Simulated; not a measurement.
# The perfect zigzag BP nanoribbon (N = 2, F edges), part 3 of 3

Wanted: the relaxed geometry and the bands of the zigzag BP nanoribbon (N = 2, F edges).

DFT PBE, plane waves, PAW; relaxation of a wire's period (the session's first sound run).

So far, band gap (eV): step 3 (the perfect wire, PBE) 1.32; step 4 (another level of theory, level LDA, cutoff 420 eV, LDA PBE) 1.25; step 5 (another level of theory, level PBEsol, cutoff 420 eV, PBEsol PBE) 1.29; step 6 (levels at the same atoms, level r2SCAN, cutoff 500 eV, r2SCAN PBE) 1.54.

## Step 8: At a strained period, period over the relaxed period 0.97, k-mesh 1×1×19

This step: DFT PBE, plane waves, PAW; relaxation at a fixed period.

The period is set to 0.97 times the relaxed one and the atoms relax within it: strain changes bond lengths and angles, which shifts the bands against each other. Against the first PBE run of this kind, the mesh along the wire has 19 points against 25.

The cell differs from the one that the last finished run ended in (c 3.257 → 3.159 Å).

The input, input.yaml:

```yaml
crystal:
  lattice:
    - [13.77, 0.0, 0.0]
    - [0.0, 7.0, 0.0]
    - [0.0, 0.0, 3.1590043835]
  atoms:
    - { symbol: F, position: [0.261192279, 0.5, 0.0] }
    - { symbol: B, position: [0.358261139, 0.5, 0.0], spin: 0.5 }
    - { symbol: P, position: [0.621193246, 0.5, 0.0], spin: -0.5 }
    - { symbol: F, position: [0.737096531, 0.5, 0.0] }
    - { symbol: P, position: [0.426303959, 0.5, 0.5] }
    - { symbol: B, position: [0.562546893, 0.5, 0.5] }
magnetization:
  spin_polarized: true
kpoints:
  mp_grid: { grid: [1, 1, 19] }
  band_path: { path: ["Γ", Z], npoints: 50 }
scf:
  occupations: { method: fermi_dirac, width: 0.05 }
hamiltonian:
  xc: pbe
relax:
  max_steps: 40
  f_tol: 0.02
output:
  stress: true
```

Run with:

```console
$ dft run input.yaml --threads 8 --pin off --max-ram 16384MiB --backend cpu --events-out ev --progress --plain --runs-dir out
```

Numbers of over 12 decimals in the logs are rounded to 6 here.

Log:

```text
Warning: output.stress: scf.convergence.dr2_threshold = 1e-7 eV (the SCF's general default) is looser than the 6e-10 eV advised for a printed stress (1e-10 eV for each atom of the cell: 6). What an SCF threshold leaves in a stress goes as its square root, and in the free energy as the threshold itself, and one threshold admits the most on a small cell: [figures from the program's tests cut] Every solve of this run an [...]
[...]
Crystal: 6 atoms, lattice volume = 304.496 Å³
Basis set: ecut = 420 eV, 5947 PW (Γ), exchange–correlation on 192×96×48 points (8 copies of the dense FFT grid, shifted against one another)
Bands: 22, of which v1, the nominal top of the filled ones, is band 15 counted from 1 (14 counted from 0)
Symmetry: 4 space group operations
[...]
k-points: 10 of 19
[...]
Starting moments: Σ|m| = 1 μB on 2 of 6 sites
[...]
SCF iter   1: F=—  HF=-3442.052383 eV  |F-HF|=—  |Δ(HF+E_count)|=         —  Δρ=2.55e-2 (↑2.42e-2 ↓2.55e-2)  dr2=7.29e0  dr2_m=5.36e-2  M=-0.001 μB ∫|m|=0.262 μB  β_m=0.30  ethr=3.10e-3  ⟨swp⟩=10.2  Hψ=3093  notcnv=0  defer=2
[...]
SCF iter  14: F=-3439.805668 eV  HF=-3439.805669 eV  |F-HF|=6.74e-8  |Δ(HF+E_count)|=   6.65e-8  Δρ=3.70e-6 (↑3.70e-6 ↓2.33e-6)  dr2=7.66e-8  dr2_m=2.83e-9  M=-0.000 μB ∫|m|=0.000 μB  ethr=1.58e-10  ⟨swp⟩=3.0  Hψ=1062  notcnv=0
[...]
SCF 1 converged in 14 iterations: F = -3439.805668 eV  dr2 = 7.66e-8
[...]
relax step   1: F+E_penalty+E_count = -3439.80566848 eV  Δ(F+E_penalty+E_count) = +0.000e0 eV  max|allowed force component| = 6.017e-1 eV/Å  Δτ_max = 0.0000 Å  (14 SCF iters, dr2 threshold 1.00e-5 eV, accepted)
[...]
SCF iter   7: F=-3439.817830 eV  HF=-3439.817830 eV  |F-HF|=2.18e-8  |Δ(HF+E_count)|=   5.00e-8  Δρ=2.36e-6 (↑1.63e-6 ↓2.36e-6)  dr2=3.19e-8  dr2_m=1.72e-9  M=-0.000 μB ∫|m|=0.000 μB  ethr=1.89e-10  ⟨swp⟩=1.0  Hψ=1228  notcnv=0
[...]
SCF 2 converged in 7 iterations: F = -3439.817830 eV  dr2 = 3.19e-8
relax step   2: F+E_penalty+E_count = -3439.81783040 eV  Δ(F+E_penalty+E_count) = -1.216e-2 eV  max|allowed force component| = 3.367e-1 eV/Å  Δτ_max = 0.0171 Å  (7 SCF iters, dr2 threshold 2.26e-5 eV, accepted)
SCF iter   1: F=—  HF=-3439.821720 eV  |F-HF|=—  |Δ(HF+E_count)|=         —  Δρ=6.77e-4 (↑6.65e-4 ↓6.77e-4)  dr2=1.88e-3  dr2_m=9.90e-6  M=0.000 μB ∫|m|=0.002 μB  β_m=0.30  ethr=5.60e-5  ⟨swp⟩=3.0  Hψ=1254  notcnv=0  defer=40
[...]
SCF iter   7: F=-3439.821395 eV  HF=-3439.821395 eV  |F-HF|=1.13e-9  |Δ(HF+E_count)|=   8.12e-9  Δρ=1.09e-6 (↑9.45e-7 ↓1.09e-6)  dr2=6.29e-9  dr2_m=1.24e-9  M=-0.000 μB ∫|m|=0.000 μB  ethr=1.76e-10  ⟨swp⟩=1.2  Hψ=1097  notcnv=0
[...]
SCF 3 converged in 7 iterations: F = -3439.821395 eV  dr2 = 6.29e-9
relax step   3: F+E_penalty+E_count = -3439.82139525 eV  Δ(F+E_penalty+E_count) = -3.565e-3 eV  max|allowed force component| = 4.774e-2 eV/Å  Δτ_max = 0.0110 Å  (7 SCF iters, dr2 threshold 7.09e-6 eV, accepted)
[...]
relax step   4: F+E_penalty+E_count = -3439.82145595 eV  Δ(F+E_penalty+E_count) = -6.071e-5 eV  max|allowed force component| = 2.052e-2 eV/Å  Δτ_max = 0.0018 Å  (8 SCF iters, accepted)
SCF iter   1: F=—  HF=-3439.821446 eV  |F-HF|=—  |Δ(HF+E_count)|=         —  Δρ=7.78e-5 (↑7.76e-5 ↓7.78e-5)  dr2=2.78e-5  dr2_m=3.72e-8  M=-0.000 μB ∫|m|=0.000 μB  β_m=0.30  ethr=1.12e-6  ⟨swp⟩=2.0  Hψ=1059  notcnv=0  defer=40
[...]
SCF iter   6: F=-3439.821477 eV  HF=-3439.821477 eV  |F-HF|=2.27e-12  |Δ(HF+E_count)|=  5.50e-10  Δρ=2.38e-7 (↑2.08e-7 ↓2.38e-7)  dr2=2.97e-10  dr2_m=1.96e-11  M=0.000 μB ∫|m|=0.000 μB  ethr=3.33e-11  ⟨swp⟩=1.9  Hψ=1261  notcnv=0
[...]
SCF 5 converged in 6 iterations: F = -3439.821477 eV  dr2 = 2.97e-10
relax step   5: F+E_penalty+E_count = -3439.82147682 eV  Δ(F+E_penalty+E_count) = -2.087e-5 eV  max|allowed force component| = 1.121e-3 eV/Å  Δτ_max = 0.0012 Å  (6 SCF iters, accepted)
[...]
the band table was solved once a step of the walk had ended and its energy, with any forces and stress, was formed, with the checks that follow a solve (3275 applications of the Hamiltonian). They found nothing against the state; the energy, forces and stress were not computed again (output.eigenvalues in the input reference)
[...]
SCF converged after 6 iterations
Magnetization: 0.0000 μB (15.0000 up, 15.0000 down)
Absolute magnetization: 0.0000 μB (∫|ρ↑−ρ↓|, with the PAW one-centre terms)
[...]
Per-site moments (μB) at R_I (Å): [(3.7763953456444194e-7, 0.551515), (-5.589225444396253e-8, 0.551515), (2.493278920539789e-7, 0.657118), (-3.104407209056661e-7, 0.657118), (-1.359289826654299e-7, 0.763366), (-1.8516733357213843e-7, 0.737853)]
Free energy (F): -3439.821477 eV
[...]
Internal energy: -3439.821476 eV  (E = F + TS)
E sigma→0 (E₀):  -3439.821477 eV
Entropy (-TS):   -0.000001 eV (-0.000 meV/atom)
Fermi energy:    -1.799491 eV
[...]
--- Forces (eV/Å), atoms counted from 1 ---
  atom   1  F     -0.00035533     0.00000000     0.00000000
  atom   2  B      0.00065176     0.00000000    -0.00000000
  atom   3  P      0.00093621    -0.00000000    -0.00000000
  atom   4  F     -0.00111935    -0.00000000     0.00000000
  atom   5  P     -0.00003728     0.00000000     0.00000000
  atom   6  B     -0.00006495     0.00000000     0.00000000
  max |Σ_I F_I| component: 1.11e-5 eV/Å
--- Stress (GPa, compression-positive) ---
       -0.001494      -0.000000      -0.000000
       -0.000000       0.207353       0.000000
       -0.000000       0.000000       2.663584
  P = ⅓ Tr σ = 0.9565 GPa (9.565 kbar)
--- Band table (eV; the first three rows and the last of 20) ---
  k-point 0 ↑: bands = [... 11 lower, -5.9386, -5.8949, -4.1571, -4.1303, -0.3265, 0.6432, 0.9627, 1.2389, ... 3 higher]
  k-point 1 ↑: bands = [... 11 lower, -6.0325, -5.9082, -4.3038, -4.1263, -0.2278, 0.8156, 1.0358, 1.2202, ... 3 higher]
  k-point 2 ↑: bands = [... 11 lower, -6.3502, -5.8166, -4.7439, -4.0341, -0.0324, 1.1286, 1.1516, 1.3977, ... 3 higher]
  k-point 9 ↓: bands = [... 11 lower, -8.1609, -6.1072, -3.7665, -2.4972, -1.0320, -0.7640, -0.5461, 2.7679, ... 3 higher]
--- Relaxed structure (5 steps of the walk, 5 accepted, 0 SCFs on fresh bases) ---
  F+E_penalty+E_count = -3439.82147682 eV   max|allowed force component| = 1.121e-3 eV/Å
  atoms:
    - { symbol: F, position: [0.259344, 0.5, 4.471569212080245e-19] }
    - { symbol: B, position: [0.356440, 0.5, 4.406717312642278e-19] }
    - { symbol: P, position: [0.623207, 0.5, -4.872146593851297e-19] }
    - { symbol: F, position: [0.738894, 0.5, -4.34918780703733e-19] }
    - { symbol: P, position: [0.426468, 0.5, 0.5] }
    - { symbol: B, position: [0.562241, 0.5, 0.5] }
```

The job ended after 9.5 s (8 threads of Intel Xeon Platinum 8488C (Sapphire Rapids), shared host; peak memory 0.88 GiB).

The steps of the relaxation:

| step | energy less that of the first step (eV) | largest force component (eV/Å) |
| --- | --- | --- |
| 1 | 0.0000 | 0.6017 |
| 2 | -0.0122 | 0.3367 |
| 3 | -0.0157 | 0.0477 |
| 4 | -0.0158 | 0.0205 |
| 5 | -0.0158 | 0.0011 |

Forces are held to the 4 operations that the run works with; a distortion that breaks them can't arise in this run.

The atoms that moved most (Å):

```
atom      dx     dy     dz  length
  P3   0.028  0.000  0.000   0.028
  F1  -0.025  0.000  0.000   0.025
  B2  -0.025  0.000  0.000   0.025
  F4   0.025  0.000  0.000   0.025
```

The relaxed structure:

```xyz
6
Lattice="13.7700 0.0000 0.0000 0.0000 7.0000 0.0000 0.0000 0.0000 3.1590" Properties=species:S:1:pos:R:3
F     3.5712    3.5000    0.0000
B     4.9082    3.5000    0.0000
P     8.5816    3.5000    0.0000
F    10.1746    3.5000    0.0000
P     5.8725    3.5000    1.5795
B     7.7421    3.5000    1.5795
```

Numbers from this step:

```
band gap : 1.312 eV
```

The electronic bands at the labelled points (eV, zero at the Fermi level):

```
  point  up 15  up 16  up 17  up 18  down 15  down 16  down 17  down 18
      Γ  -2.33   1.47   2.44   2.76    -2.33     1.47     2.44     2.76
halfway  -1.67   1.86   2.20   3.72    -1.67     1.86     2.20     3.72
      Z  -0.72   0.92   1.02   1.04    -0.72     0.92     1.02     1.04
```

The gap is 1.31 eV, against 1.32 eV under PBE at the relaxed period, with no moment.

## Step 9: Strain along the wire, period over the relaxed period 1.1, k-mesh 1×1×17

The period is set to 1.1 times the relaxed one and the atoms relax within it: strain changes bond lengths and angles, which shifts the bands against each other. Against the first PBE run of this kind, the mesh along the wire has 17 points against 25.

The cell differs from the one that the last finished run ended in (c 3.159 → 3.582 Å).

Changes to input.yaml since step 8:

```diff
@@ -4,3 +4,3 @@
     - [0.0, 7.0, 0.0]
-    - [0.0, 0.0, 3.1590043835]
+    - [0.0, 0.0, 3.582376105]
   atoms:
@@ -15,3 +15,3 @@
 kpoints:
-  mp_grid: { grid: [1, 1, 19] }
+  mp_grid: { grid: [1, 1, 17] }
   band_path: { path: ["Γ", Z], npoints: 50 }
```

Log:

```text
[...]
Crystal: 6 atoms, lattice volume = 345.305 Å³
Basis set: ecut = 420 eV, 6739 PW (Γ), exchange–correlation on 192×96×48 points (8 copies of the dense FFT grid, shifted against one another)
Bands: 22, of which v1, the nominal top of the filled ones, is band 15 counted from 1 (14 counted from 0)
[...]
F+E_penalty+E_count = -3439.21515262 eV   max|allowed force component| = 4.801e-3 eV/Å
  atoms:
    - { symbol: F, position: [0.266186, 0.5, 0.0] }
    - { symbol: B, position: [0.362834, 0.5, 0.0] }
    - { symbol: P, position: [0.616183, 0.5, 0.0] }
    - { symbol: F, position: [0.732681, 0.5, 0.0] }
    - { symbol: P, position: [0.425874, 0.5, 0.5] }
    - { symbol: B, position: [0.562837, 0.5, 0.5] }
[key lines of the parts left out:]
SCF converged after 4 iterations
Magnetization: 0.0000 μB (15.0000 up, 15.0000 down)
Free energy (F): -3439.215153 eV
Fermi energy:    -2.467742 eV
P = ⅓ Tr σ = -2.0719 GPa (-20.719 kbar)
```

Elapsed: 9.8 s, on 8 threads; peak memory 0.97 GiB; 71 s of CPU time.

Relaxation path:

```csv
step,energy less that of the first step (eV),largest force component (eV/Å)
1,0.0000,1.0540
2,-0.0650,0.2807
3,-0.0666,0.1408
4,-0.0669,0.1257
5,-0.0672,0.0052
6,-0.0672,0.0048
```

The run keeps the 4 symmetry operations that it works with, so distortions that break them were not tested.

The atoms that moved most (Å):

```csv
atom,dx,dy,dz,length
P3,-0.069,0.000,0.000,0.069
F1,0.069,0.000,0.000,0.069
B2,0.063,0.000,0.000,0.063
F4,-0.061,0.000,0.000,0.061
P5,-0.006,0.000,0.000,0.006
```

Final coordinates:

```xyz
6
Lattice="13.7700 0.0000 0.0000 0.0000 7.0000 0.0000 0.0000 0.0000 3.5824" Properties=species:S:1:pos:R:3
F     3.6654    3.5000    0.0000
B     4.9962    3.5000    0.0000
P     8.4848    3.5000    0.0000
F    10.0890    3.5000    0.0000
P     5.8643    3.5000    1.7912
B     7.7503    3.5000    1.7912
```

Numbers from this step:

```yaml
energy_at_zero_smearing: -3439.2151 eV
band_gap: 0.704 eV
```

The gap is 0.704 eV, against 1.32 eV under PBE at the relaxed period, with no moment.

## Step 10: A repeat with changed settings

This step: DFT LDA, plane waves, PAW; bands of a perfect wire at the PBE geometry; changed: scf.lower_state_search = "standard", scf.n_extra_bands = 16.

The atoms of the band run (LDA) are kept and the input is varied, to see whether the result depends on it.

The input, input.yaml:

```yaml
crystal:
  lattice:
    - [13.77, 0.0, 0.0]
    - [0.0, 7.0, 0.0]
    - [0.0, 0.0, 3.25670555]
  atoms:
    - { symbol: F, position: [0.261192279, 0.5, 0.0] }
    - { symbol: B, position: [0.358261139, 0.5, 0.0] }
    - { symbol: P, position: [0.621193246, 0.5, 0.0] }
    - { symbol: F, position: [0.737096531, 0.5, 0.0] }
    - { symbol: P, position: [0.426303959, 0.5, 0.5] }
    - { symbol: B, position: [0.562546893, 0.5, 0.5] }
kpoints:
  mp_grid: { grid: [1, 1, 19] }
  band_path: { path: ["Γ", Z], npoints: 50 }
scf:
  occupations: { method: fermi_dirac, width: 0.05 }
  lower_state_search: standard
  n_extra_bands: 16
hamiltonian:
  xc: lda
```

Log:

```text
[...]
Crystal: 6 atoms, lattice volume = 313.914 Å³
Basis set: ecut = 420 eV, 6163 PW (Γ)
Bands: 31, of which v1, the nominal top of the filled ones, is band 15 counted from 1 (14 counted from 0)
Symmetry: 4 space group operations
[...]
k-points: 10 of 19
[...]
SCF iter   1: F=—  HF=-3338.201008 eV  |F-HF|=—  |Δ(HF+E_count)|=         —  Δρ=4.95e-3  dr2=6.78e-2  ethr=1.77e-3  ⟨swp⟩=7.5  Hψ=1886  notcnv=0  defer=34
[...]
SCF iter   8: F=-3338.191767 eV  HF=-3338.191767 eV  |F-HF|=2.09e-8  |Δ(HF+E_count)|=   2.99e-7  Δρ=3.07e-6  dr2=2.59e-8  ethr=3.33e-10  ⟨swp⟩=13.1  Hψ=1966  notcnv=0
SCF 1 converged in 8 iterations: F = -3338.191767 eV  dr2 = 2.59e-8
[...]
SCF converged after 8 iterations
Free energy (F): -3338.191767 eV
[...]
Internal energy: -3338.191766 eV  (E = F + TS)
E sigma→0 (E₀):  -3338.191766 eV
Entropy (-TS):   -0.000001 eV (-0.000 meV/atom)
Fermi energy:    -2.153000 eV
[...]
--- Band table (eV; the first three rows and the last of 10) ---
  k-point 0: bands = [... 11 lower, -6.4146, -6.1269, -4.6948, -4.3192, -0.8660, 0.0518, 0.6693, 0.9149, ... 12 higher]
  k-point 1: bands = [... 11 lower, -6.5202, -6.0983, -4.8519, -4.2904, -0.7134, 0.1954, 0.7214, 0.8873, ... 12 higher]
  k-point 2: bands = [... 11 lower, -6.7337, -6.0124, -5.2516, -4.2042, -0.3915, 0.6020, 0.7920, 0.8800, ... 12 higher]
  k-point 9: bands = [... 11 lower, -8.3764, -6.2926, -4.1185, -2.8276, -1.3968, -1.0161, -0.9447, 2.4702, ... 12 higher]
```

Elapsed: 2.8 s, on 8 threads; peak memory 0.88 GiB.

Numbers from this step:

* band gap: 1.252 eV

It took 2.8 s against 1.9 s for the run it varies.

The band gap stays within 0.2 % plus 0.001 of the run it varies.

Against step 4 (now other search for a lower state and other band count), the band gap stays at 1.25 eV and the free energy stays within 0.05 meV an atom.

## Step 11: The same system on other settings

This step: DFT LDA, plane waves, PAW; bands of a perfect wire at the PBE geometry; changed: basis.ecutwfc = "22.0 Ry", crystal.symmetry = {"detect": false}.

The atoms of the band run (LDA) are kept and the input is varied, to see whether the result depends on it.

Changes to input.yaml since step 10:

```diff
@@ -12,2 +12,3 @@
     - { symbol: B, position: [0.562546893, 0.5, 0.5] }
+  symmetry: { detect: false }
 kpoints:
@@ -17,5 +18,5 @@
   occupations: { method: fermi_dirac, width: 0.05 }
-  lower_state_search: standard
-  n_extra_bands: 16
 hamiltonian:
   xc: lda
+basis:
+  ecutwfc: "22.0 Ry"
```

Log:

```text
Warning: basis.ecutwfc = 299.325248705868 eV is below the records' recommended 420 eV, and the density's cutoff is lower with it unless basis.ecutrho_ratio is high enough to keep the records' density cutoff: compare with a run at a higher cutoff
[...]
Crystal: 6 atoms, lattice volume = 313.914 Å³
Basis set: ecut = 299.325248705868 eV, 3693 PW (Γ)
Bands: 21, of which v1, the nominal top of the filled ones, is band 15 counted from 1 (14 counted from 0)
Symmetry: 1 space group operations
k-points: 10 of 19 (time reversal used)
[...]
SCF iter   1: F=—  HF=-3336.582032 eV  |F-HF|=—  |Δ(HF+E_count)|=         —  Δρ=1.38e-2  dr2=2.26e-1  ethr=1.77e-3  ⟨swp⟩=11.4  Hψ=1557  notcnv=0
[...]
SCF iter   9: F=-3336.514689 eV  HF=-3336.514689 eV  |F-HF|=5.71e-9  |Δ(HF+E_count)|=   4.62e-8  Δρ=1.53e-6  dr2=6.77e-9  ethr=3.33e-10  ⟨swp⟩=2.3  Hψ=421  notcnv=0
SCF 1 converged in 9 iterations: F = -3336.514689 eV  dr2 = 6.77e-9
[...]
SCF converged after 9 iterations
Free energy (F): -3336.514689 eV
[...]
Internal energy: -3336.514688 eV  (E = F + TS)
E sigma→0 (E₀):  -3336.514688 eV
Entropy (-TS):   -0.000001 eV (-0.000 meV/atom)
Fermi energy:    -2.166248 eV
[...]
--- Band table (eV; the first three rows and the last of 10) ---
  k-point 0: bands = [... 11 lower, -6.4313, -6.1408, -4.7192, -4.3342, -0.8785, 0.0388, 0.6572, 0.9071, ... 2 higher]
  k-point 1: bands = [... 11 lower, -6.5388, -6.1122, -4.8745, -4.3050, -0.7271, 0.1831, 0.7100, 0.8793, ... 2 higher]
  k-point 2: bands = [... 11 lower, -6.7553, -6.0274, -5.2753, -4.2198, -0.4097, 0.5910, 0.7838, 0.8694, ... 2 higher]
  k-point 9: bands = [... 11 lower, -8.3935, -6.3074, -4.1320, -2.8453, -1.4057, -1.0370, -0.9534, 2.4706, ... 2 higher]
```

Elapsed: 1.4 s, on 8 threads; peak memory 0.56 GiB; 9.8 s of CPU time.

Residual by cycle:

cycle, log10 residual and a bar from the least value:
```
        1       -0.6 ##############################
        2       -1.3 ###########################
        3       -2.4 #######################
        4       -3.0 #####################
        5       -4.6 ##############
        6       -5.1 ############
        7       -6.2 ########
        8       -7.0 #####
        9       -8.2
```

The run finished with changed settings (basis.ecutwfc = "22.0 Ry" and crystal.symmetry = {"detect": false}); it serves as a test.

## Step 12: Results

```
cell length, PBE           : 3.257 Å
conductance, PBE           : 3.5e-11 G₀
gap, PBE                   : 1.32 eV
gap, LDA                   : 1.25 eV
gap, PBEsol                : 1.29 eV
gap, r2SCAN                : 1.54 eV
gap, period scaled by 0.97 : 1.31 eV
gap, period scaled by 1.1  : 0.704 eV
```

Under PBE the cell's length is 3.26 Å, no moment survives, and a gap of 1.32 eV makes it a semiconductor. At the relaxed period the wire is gapped under every functional, from 1.25 eV (LDA) to 1.54 eV (r2SCAN). Weak screening in one dimension makes quasiparticle gaps larger than the semilocal gaps, as a rule. Strain matters: under PBE the gap goes from 1.32 eV to 1.31 eV at 0.97 times the period and 0.704 eV at 1.1 times the period. Transport is coherent and elastic here: the atoms are frozen, so scattering by vibrations plays no part.

[Logs are printed without paths, hosts, clocks, repeated set-up lines and the standing remarks that a program may print on its own settings, such as how far it seeks lower states.]

[Hosts, paths, dates, database ids (printed as entryN), source tags and the programs' standing remarks are cut or masked in the printed files.]
